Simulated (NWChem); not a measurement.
# CH6BO2P; SMILES COB(O)P

```xyz
11

B      0.6182     0.0063     0.0000
O      1.9453    -0.2826     0.0204
H      2.1346    -1.2230    -0.0121
O      0.3018     1.3211     0.0148
C     -1.0044     1.8212     0.0224
H     -1.6886     1.1996     0.6276
H     -0.9902     2.8329     0.4533
H     -1.4105     1.8913    -1.0013
P     -0.7759    -1.3714     0.0787
H     -0.0142    -2.4106    -0.5361
H     -1.4334    -0.9862    -1.1278
```
Atoms are numbered in this order, from 1.

Computed with NWChem. Medium grid unless said otherwise, to which SCAN and Minnesota functionals are sensitive. All runs use the structure optimised with PBE0/def2-SVP. B3LYP is NWChem's, with the RPA form of VWN correlation. Total energies of different functionals are on different scales.

```tsv
level	energy (Ha)	highest occupied level (eV)	orbital gap (eV)	dipole (D)	relative time
B3LYP/def2-SVP	-558.2111	-6.97	7.34	1.28	1
PBE/def2-SVP	-557.7674	-5.97	5.66	1.14	1
OLYP/def2-SVP	-558.1110	-5.83	5.67	1.13	1
TPSS/def2-SVP	-558.2430	-6.10	5.95	1.13	2
PW91/def2-SVP	-558.0913	-6.02	5.64	1.15	1
LRC-wPBEh/def2-SVP	-557.8501	-9.09	11.38	1.34	4
KT2/def2-SVP	-564.3246	-6.04	5.71	1.18	1
M06/def2-SVP	-558.0608	-7.21	7.76	1.37	1
PBE0/def2-SVP	-557.8138	-7.24	7.83	1.32	1
r2SCAN0/def2-SVP	-558.0121	-7.43	8.22	1.39	1
MN15-L/def2-SVP	-557.8720	-6.45	6.55	1.23	1
```

Relative times are rough (shared machine, one core).
